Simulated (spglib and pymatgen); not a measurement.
# Sm₂CdRh₂: one structure

The cell below is in an arbitrary setting: basis, origin, orientation and order of atoms are not standard.

```yaml
crystal:
  lattice:
    - [-0.55257, 6.46175, -3.82929]
    - [-2.35456, 8.08041, -0.83784]
    - [4.83021, 3.84079, 5.78415]
  atoms:
    - { symbol: Cd, position: [0.24685, 0.12339, 0.91742] }
    - { symbol: Cd, position: [0.24685, 0.62339, 0.41742] }
    - { symbol: Rh, position: [0.74685, 0.25816, 0.78265] }
    - { symbol: Rh, position: [0.74685, 0.98862, 0.05219] }
    - { symbol: Rh, position: [0.01639, 0.48862, 0.55219] }
    - { symbol: Rh, position: [0.47731, 0.75816, 0.28265] }
    - { symbol: Sm, position: [0.58177, 0.45593, 0.08488] }
    - { symbol: Sm, position: [0.91193, 0.79085, 0.74996] }
    - { symbol: Sm, position: [0.24685, 0.29085, 0.24996] }
    - { symbol: Sm, position: [0.24685, 0.95593, 0.58488] }
```

Task: Determine the space group and list the independent atoms.

Result: Tetragonal, point group 4/mmm, Pearson symbol tP10; the primitive cell holds 10 atoms. Sites, in one of the equivalent choices of origin:

Space group P4/mbm (No. 127); a = 7.531 Å, b = 7.531 Å, c = 3.849 Å, α = 90.00°, β = 90.00°, γ = 90.00°

| atom | site | symmetry | x | y | z |
|---|---|---|---|---|---|
| Sm | 4h | m.2m | 0.1675 | 0.3325 | 0.5000 |
| Cd | 2a | 4/m.. | 0.0000 | 0.0000 | 0.0000 |
| Rh | 4g | m.2m | 0.3652 | 0.1348 | 0.0000 |

The structure is the DFT-relaxed one (GGA, GGA+U or r2SCAN) of Materials Project entry mp-1206219. Analysis: spglib and pymatgen, 0.01 Å.
